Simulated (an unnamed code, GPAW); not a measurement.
# How Cu2TeSe (model structure) absorbs and reflects light, part 3 of 3

Aim: the dielectric function of Cu2TeSe (model structure), and the optical constants that follow from it. The cell was made here by substitution or stacking, whether or not such a phase is known. It was built so: 1 of the 2 Te atoms of the cell replaced by Se in the Pmmn structure of CuTe. The cell is first relaxed with the unnamed code.

GPAW 26.7.0; DFT, LDA, plane-wave PAW (GPAW data sets), scalar-relativistic, RPA, optical limit.

So far. Step 3 (Ground state): There are states at the Fermi level within the smearing, so the occupations stay smeared and the carriers get a Drude term.

### 5. Dielectric function, RPA (continued)

Values under 1 per cm are given as 1; sum at mesh points, not converged in k. The absorption coefficient by photon energy:

```tsv
photon energy (eV)	E ∥ x (1/cm)	E ∥ y (1/cm)	E ∥ z (1/cm)
0.492	1.2e6	3.4e5	1.7e5
1.010	1.3e6	4.1e5	1.6e5
1.486	1.3e6	3.6e5	1.5e5
1.985	1.3e6	2.6e5	1.3e5
2.508	1.1e6	1.4e5	1.7e5
3.018	1.1e6	2.3e5	2.9e5
3.510	1.1e6	2.8e5	3.7e5
3.980	1.1e6	4.6e5	7.6e5
4.516	1.6e6	7.6e5	8.8e5
4.981	1.5e6	9.3e5	9.3e5
5.515	1.6e6	1.0e6	9.0e5
6.021	1.5e6	1.2e6	8.9e5
6.494	1.6e6	1.1e6	8.9e5
6.985	1.5e6	1.3e6	1.1e6
7.496	1.6e6	1.4e6	1.3e6
8.026	1.6e6	1.5e6	1.5e6
8.516	1.6e6	1.5e6	1.6e6
9.023	1.6e6	1.4e6	1.5e6
9.483	1.5e6	1.4e6	1.4e6
10.026	1.5e6	1.3e6	1.7e6
10.519	1.4e6	1.3e6	1.6e6
11.029	1.4e6	1.4e6	1.7e6
11.479	1.3e6	1.3e6	1.6e6
12.023	1.3e6	1.3e6	1.5e6
12.504	1.5e6	1.3e6	1.4e6
13.000	1.5e6	1.4e6	1.4e6
13.512	1.6e6	1.3e6	1.4e6
14.040	1.5e6	1.3e6	1.3e6
14.493	1.4e6	1.3e6	1.3e6
14.960	1.5e6	1.2e6	1.3e6
15.536	1.3e6	1.1e6	1.1e6
16.031	1.4e6	1.1e6	1.1e6
16.541	1.4e6	1.1e6	1.0e6
16.959	1.3e6	1.0e6	1.1e6
17.496	1.2e6	9.9e5	9.7e5
18.049	1.2e6	9.1e5	9.1e5
18.504	1.2e6	8.8e5	9.1e5
18.969	1.2e6	8.0e5	8.9e5
19.447	1.1e6	7.7e5	7.6e5
```

Sum at mesh points, not converged in k. Table of reflectivity at normal incidence by photon energy; read off at these points:

```tsv
photon energy (eV)	E ∥ x (%)	E ∥ y (%)	E ∥ z (%)
0.50	96.8	77.7	56.8
1.00	96.6	70.4	31.0
1.50	95.7	49.1	22.6
2.00	94.7	27.8	19.5
2.50	87.9	14.9	27.1
3.00	70.1	21.6	30.3
3.26	75.7	21.7	30.1
3.50	68.5	25.2	33.1
3.85	55.1	28.7	39.0
4.00	55.6	29.9	38.4
4.50	65.5	35.7	37.1
5.00	66.1	36.2	35.1
5.50	69.2	35.9	30.7
6.00	61.5	37.9	27.8
6.50	63.4	31.5	26.1
7.00	60.2	36.8	30.1
7.50	58.1	39.8	32.9
8.00	58.9	41.7	37.3
8.50	57.2	45.8	39.3
9.00	60.6	41.5	35.3
9.50	58.2	35.5	32.0
10.00	53.7	33.0	37.0
10.50	48.8	32.3	38.3
11.00	45.9	30.5	41.8
11.40	41.9	31.0	44.1
11.50	40.0	31.3	43.9
12.00	34.9	28.8	38.2
12.50	34.4	29.8	36.7
13.00	35.5	31.0	36.5
13.50	42.5	30.4	34.3
14.00	47.4	28.0	33.4
14.50	35.0	29.0	30.3
15.00	44.2	26.6	33.2
15.50	31.2	25.9	30.1
16.00	31.1	22.9	27.0
16.50	39.0	21.7	23.7
17.00	35.9	20.8	24.1
17.50	32.7	19.2	20.7
18.00	31.3	16.9	18.4
18.50	30.2	16.9	16.5
19.00	30.3	14.5	18.1
19.50	28.3	12.7	14.3
```

The Im ε, E ∥ x has structure finer than the step of the table below, so its rows give means over 0.5 eV, whole bins alone (the curve runs from 0.305 to 19.9 eV). Peaks (eV: height): without local fields 3.06: 10.8, 4.38: 13.3.

Sum at mesh points, not converged in k. Table of Im ε, E ∥ x by photon energy; means over each step:

```tsv
photon energy (eV)	without local fields	with local fields
1.0	52.3	52.0
1.5	15.5	15.3
2.0	7.49	7.37
2.5	5.70	5.43
3.0	8.37	7.84
3.5	7.47	6.89
4.0	10.6	9.61
4.5	11.1	10.3
5.0	7.38	6.83
5.5	5.66	5.27
6.0	5.14	4.58
6.5	4.32	3.90
7.0	3.88	3.44
7.5	3.72	3.36
8.0	2.95	2.69
8.5	2.68	2.44
9.0	2.19	1.95
9.5	1.77	1.61
10.0	1.61	1.46
10.5	1.50	1.33
11.0	1.55	1.38
11.5	1.53	1.32
12.0	1.74	1.45
12.5	1.78	1.59
13.0	1.65	1.52
13.5	1.38	1.27
14.0	1.22	0.967
14.5	1.13	0.931
15.0	0.853	0.844
15.5	0.869	0.790
16.0	0.669	0.901
16.5	0.553	0.702
17.0	0.545	0.645
17.5	0.510	0.601
18.0	0.507	0.594
18.5	0.461	0.540
19.0	0.429	0.498
19.5	0.405	0.467
```

The loss function −Im 1/ε at q → 0 has structure finer than the step of the table below, so its rows give means over 0.5 eV, whole bins alone (the curve runs from 0.305 to 19.9 eV). Peaks (eV: height): E ∥ y 2.06: 0.447, 18.74: 2.06; E ∥ z 19.21: 2.30.

Sum at mesh points, not converged in k. The loss function −Im 1/ε at q → 0 by energy loss; means over each step:

```tsv
energy loss (eV)	E ∥ x	E ∥ y	E ∥ z
1.0	0.00151	0.0380	0.106
1.5	0.00260	0.106	0.106
2.0	0.00443	0.301	0.0758
2.5	0.0128	0.123	0.0445
3.0	0.0377	0.0834	0.0500
3.5	0.0605	0.0659	0.0488
4.0	0.0807	0.0693	0.0741
4.5	0.0582	0.0773	0.103
5.0	0.0674	0.0987	0.131
5.5	0.0707	0.131	0.162
6.0	0.0968	0.142	0.174
6.5	0.103	0.159	0.167
7.0	0.128	0.147	0.155
7.5	0.134	0.164	0.164
8.0	0.144	0.182	0.165
8.5	0.166	0.215	0.194
9.0	0.168	0.271	0.235
9.5	0.208	0.325	0.268
10.0	0.259	0.364	0.234
10.5	0.340	0.411	0.270
11.0	0.394	0.434	0.289
11.5	0.486	0.485	0.341
12.0	0.522	0.527	0.436
12.5	0.480	0.575	0.504
13.0	0.464	0.593	0.554
13.5	0.450	0.702	0.651
14.0	0.508	0.788	0.758
14.5	0.697	0.885	0.858
15.0	0.671	1.04	0.914
15.5	0.938	1.18	1.17
16.0	0.846	1.30	1.31
16.5	0.917	1.41	1.48
17.0	1.11	1.55	1.62
17.5	1.31	1.69	1.79
18.0	1.38	1.81	1.90
18.5	1.58	1.96	1.86
19.0	1.77	2.02	2.12
19.5	1.99	1.95	2.19
```

From ε follow the optical constants at some laser and lamp lines:

```tsv
wavelength (nm)	n x	k x	R (%) x	1/α x	n y	k y	R (%) y	1/α y
1550	2.97	16.210	95.7	7.6 nm	2.12	5.020	75.7	25 nm
1064	1.36	11.098	95.8	7.6 nm	1.52	3.566	68.2	24 nm
800	0.78	8.348	95.7	7.6 nm	1.59	2.437	49.8	26 nm
633	0.61	6.498	94.6	7.8 nm	0.96	1.414	34.3	36 nm
532	0.45	5.012	93.4	8.4 nm	1.77	0.534	11.1	79 nm
450	0.73	3.936	84.3	9.1 nm	2.29	0.657	18.6	54 nm
365	0.96	3.282	73.7	8.9 nm	2.66	0.673	23.1	43 nm
```

In reflection the computed colour is light grey: x = 0.319, y = 0.327, luminous reflectivity 44 %.

### 6. What came out

In words: At this level (LDA, RPA) Cu2TeSe is a metal. The mesh is too coarse to trust the carriers' weight, the reflectivity or the colour to better than tens of per cent. The cell shrank by 6.0 % in volume. In reflection the computed colour is light grey: x = 0.319, y = 0.327, luminous reflectivity 44 %. The carriers' damping of 0.05 eV is typed, not computed; it shapes the response at the lowest energies. The run has no spin polarisation; magnetic order or correlation, untested here, could change the spectrum. Spin-orbit coupling is left out although heavy atoms are present. In this version of GPAW the matrix elements of the optical limit are incomplete, which can lower ε − 1 by up to a tenth where first-row anions or d states rule, and shift it by more in d metals. GPAW's carrier term has the form −ωp²/(ω + i·rate)², which damps like twice the rate and fails at low energy, so the curves leave the lowest energies out. The sum runs over mesh points 0.20 Å⁻¹ apart with no interpolation, so peaks are partly noise of the mesh, and the Drude plasma energy, a sum over the Fermi surface, isn't converged.

Wall times in the study that this comes from, which may hold more runs than are used here (LDA, Cu2TeSe, 4 atoms), all on 1 thread of AMD EPYC 7R43 (Zen 3), shared host:

| program | run | k-mesh | cutoff | local-field cutoff | wall time |
| --- | --- | --- | --- | --- | --- |
| unnamed code | cell relaxation | 7×6×4 | 420 eV | – | 1.7 min |

Each time is that of one step. Some steps read the files of earlier runs, which need not all be listed here.

[Machine, clock and banner lines and Python warnings are left out of the logs.]

[Logs are printed without paths, hosts, clocks, repeated set-up lines and the standing remarks that a program may print on its own settings, such as how far it seeks lower states.]

[Hosts, paths, dates, database ids (printed as entryN), source tags and the programs' standing remarks are cut or masked in the printed files.]
